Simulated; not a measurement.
System: Ta3SBr7 (layers cut from the bulk crystal).

The cell holds 11 atoms: 1 S, 7 Br and 3 Ta. Its edges and angles: a = 6.968 Å, b = 6.968 Å, c = 30.100 Å, α = 90.0°, β = 90.0°, γ = 120.0°. It derives from Ta3SBr7. Vacuum lies along c.

```xyz
11
Lattice="6.9678 0.0007 0.0000 -3.4845 6.0339 0.0000 0.0000 0.0000 30.1000" Properties=species:S:1:pos:R:3
S     0.2327    3.8883   13.3269
Br    2.0092    0.8911   13.6581
Br    3.7166    3.8491   13.6581
Br    5.4246    0.8914   13.6580
Ta   -1.1865    4.7075   15.0650
Ta    1.6516    4.7077   15.0650
Ta    0.2328    2.2497   15.0650
Br   -3.2514    5.8994   16.4491
Br   -1.5441    2.8622   16.7731
Br    0.2325    5.9401   16.7731
Br    2.0096    2.8626   16.7731
```

The structure was relaxed with PBEsol-D3(BJ). The runs that relaxed it are not among those shown. Spin-orbit coupling is left out unless a run names it. PAW set soft_2, made with PBE.

Gaps computed with an electronic-structure code without a self-energy: PBEsol 0.87 eV and PBEsol+SOC 0.88 eV.

**Question.** Estimate the G0W0@PBEsol gap with 3×3×1 mesh, 1016 empty bands, screening to 50 eV, default PAW files.

About 1.85 eV: on its mesh the run moves the gap from 0.95 eV by +0.98 eV, and the mesh misses the edges by 0.07 eV. Bands and cutoff are finite, so the gap is not at the basis limit. The miss can reach some tenths of an eV and take either sign; the mesh is an error of its own. The mesh in the plane is coarse for a sheet; gap and any exciton binding can still move on denser ones. The many-body steps are scalar-relativistic: spin-orbit coupling is not in them. The program marks a band-edge row as in doubt, so the gap is less sure than its digits.

Measured cost of this study's runs, whether or not they are used above (Ta3SBr7, 11 atoms, k-mesh 3×3×1, cutoff 420 eV), all on 8 threads of Arm Neoverse V2, shared host:

| run | level | empty bands | screening cutoff | frequencies | wall time |
| --- | --- | --- | --- | --- | --- |
| SCF and bands | PBEsol | – | – | – | 16 s |
| G0W0 | PBEsol | 1016 | 50 eV | contour deformation | 8.7 min |
| SCF and bands | PBEsol, spin-orbit | – | – | – | 52 s |

[Paths, hosts, dates, memory and timing lines, banners, echoed tables and standing remarks are left out of the program output.]

[Logs are printed without paths, hosts, clocks, repeated set-up lines and the standing remarks that a program may print on its own settings, such as how far it seeks lower states.]

[Runs of the session that timed out or met a known fault of the program may be left out.]

[Cells called generated may have been cut or substituted from an entry of the Crystallography Open Database or the Materials Project.]

[Hosts, paths, dates, database ids (printed as entryN), source tags and the programs' standing remarks are cut or masked in the printed files.]
